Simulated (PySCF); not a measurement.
Gas-phase reaction: 2 GaCl₃ → 2 GaCl₂ + Cl₂

Method: PySCF energies (xtb for GFN2) plus ideal-gas RRHO corrections (1 bar). † marks an energy on the PBE0/def2-TZVP geometry and frequencies; other levels use their own. CCSD(T) freezes the core. Open shells (unrestricted): GaCl₂ (multiplicity 2); the rest are closed-shell singlets. GFN2 has no spin-polarisation term. Ga: all electrons, no relativistic terms. GaCl₂: computed as isolated molecules; such fragments, hydroxides, amides, oligomers or adducts are transient or little studied in the gas. CCSD(T) isn't extrapolated to the basis-set limit.

PBE0/def2-QZVP† gives ΔH°(298 K) = 552 kJ.

Task: What do GFN2-xTB, CCSD(T)/def2-TZVPP†, CCSD(T)/def2-SVP† give?

Result: GFN2-xTB: 516 kJ; CCSD(T)/def2-TZVPP†: 600 kJ; CCSD(T)/def2-SVP†: 625 kJ. For scale, ΔH°(298 K) is 552 kJ at this level, 575 kJ at ωB97M-V/def2-TZVP†, and runs from 494 to 650 kJ over the 20 levels computed.
